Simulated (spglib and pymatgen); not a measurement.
Space group Cmcm (No. 63); a = 4.271 Å, b = 12.222 Å, c = 4.717 Å, α = β = γ = 90.00°

| atom | site | symmetry | x | y | z |
|---|---|---|---|---|---|
| Tl | 4c | m2m | 0.0000 | 0.3869 | 0.2500 |
| Cl | 4c | m2m | 0.0000 | 0.1435 | 0.2500 |

Do the factor-group analysis of the Γ-point phonons.

Point group mmm, 4 atoms in the primitive cell, 12 modes. Γ = 2Ag + 2B1g + 2B3g + 2B1u + 2B2u + 2B3u. Acoustic: B1u + B2u + B3u. IR active: B1u + B2u + B3u. Raman active: 2Ag + 2B1g + 2B3g. Silent: none. (Labels as in phonopy's character tables, standard setting.)

State what symmetry allows for the dielectric, piezoelectric and elastic tensors.


- Point group = mmm
- Centre of inversion = yes
- Chiral (Sohncke) group = no
- Spontaneous polarisation = forbidden
- Dielectric tensor = 3 independent; non-zero ε11, ε22, ε33
- Piezoelectric tensor = all zero
- Elastic tensor = 9 independent; non-zero C11, C12, C13, C22, C23, C33, C44, C55, C66

(Cartesian frame: a along x, b in the xy plane; Voigt indices.)

Coordinates from mp-571079 of the Materials Project (computed, not measured). Analysis: spglib and pymatgen, 0.01 Å.
